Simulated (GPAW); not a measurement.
Sensitivity of a calculation on SiO₂ (Pca2_1, 12 atoms in the cell) to its settings

```
CELL_PARAMETERS angstrom
      4.66143     0.00000     0.00000
      0.00000     4.49128     0.00000
      0.00000     0.00000     4.49925
ATOMIC_POSITIONS crystal
  Si 0.03000 0.26700 0.25000
  Si 0.97000 0.73300 0.75000
  Si 0.53000 0.73300 0.25000
  Si 0.47000 0.26700 0.75000
  O  0.36100 0.06800 0.10600
  O  0.63900 0.93200 0.60600
  O  0.86100 0.93200 0.10600
  O  0.13900 0.06800 0.60600
  O  0.22900 0.53700 0.00000
  O  0.77100 0.46300 0.50000
  O  0.72900 0.46300 0.00000
  O  0.27100 0.53700 0.50000
```

Base run A: PBEsol, GPAW PAW datasets PBEsol (made by gpaw-setup) in GPAW, self-consistent single point.

Its settings: mode = pw; ecut = 550 eV; xc = PBEsol; kpts = 3 3 3; mesh shift (steps) = 0 0 0; occupations.name = fermi-dirac; occupations.width = 0.05 eV; nbands = -18; symmetry.symmorphic = false; symmetry.tolerance = 0.0005; maxiter = 120.

The starting cell was generated: these elements placed on a structure prototype, without a prior relaxation; it need not be a known phase or ordering of this composition. In the base run, forces exceed 1 eV/Å.

ΔF is the free energy per atom less that of run A. A dash stands where there is no value to compare (another energy zero or no entropy term, no result, no spin, no clean gap, or a mesh too coarse for one). Total energies depend on the potentials, the functional and any Hubbard or dispersion term, so they are compared only between runs that share all of them.

Runs D sample the zone with one or two k-points, far too few for so small a cell.

| run | change | ΔF (meV/atom) | largest force (eV/Å) | k-points |
|---|---|---|---|---|
| A | base | 0.00 | 2.012 | 8 |
| B | xc: PBEsol → MGGA_X_R2SCAN+MGGA_C_R2SCAN; nbands: -18 → -6; convergence.bands: default → -4; dispersion: default → d3bj_atm; potentials: GPAW PAW datasets PBE (gpaw-data 1.0.1) [r2SCAN-D3(BJ)+ATM] | – | 2.157 | 8 |
| C | ecut: 550 eV → 495 eV; nbands: -18 → -6; convergence.bands: default → -4 | 178.4 | 2.011 | 8 |
| D | kpts: 3 3 3 → 1 1 1; kpts_shift: 0 0 0 → 0.5 0.5 0.5; nbands: -18 → -6; convergence.bands: default → -4 | -507.1 | 2.910 | 1 |
| E | occupations.width: 0.05 eV → 0.025 eV; nbands: -18 → -6; convergence.bands: default → -4 | 0.00 | 2.005 | 8 |
| F | occupations.width: 0.05 eV → 0.3 eV; nbands: -18 → -6; convergence.bands: default → -4 | -0.07 | 2.005 | 8 |
| G | nbands: -18 → -6; symmetry.symmorphic: false → default; symmetry.tolerance: 0.0005 → default; convergence.bands: default → -4; symmetry: default → off | -0.10 | 2.005 | 27 |
| H | nbands: -18 → -6; symmetry.symmorphic: false → default; symmetry.tolerance: 0.0005 → default; convergence.bands: default → -4; symmetry.point_group: default → false | -0.10 | 2.005 | 14 |
| I | nbands: -18 → -4; convergence.bands: default → -2 | 0.00 | 2.013 | 8 |
| J | nbands: -18 → -6; convergence.bands: default → -4; mixer.beta: default → 0.05; mixer.weight: default → 10 | 0.00 | 2.013 | 8 |

Run B against A: The largest force goes from 2.012 to 2.157 eV/Å.

Run I against A: The free energy is nearly the same (within 1 meV/atom) and the largest force moves little (2.012 to 2.013 eV/Å).

Run D against A: The free energy falls by 507 meV/atom and the largest force goes from 2.012 to 2.910 eV/Å.
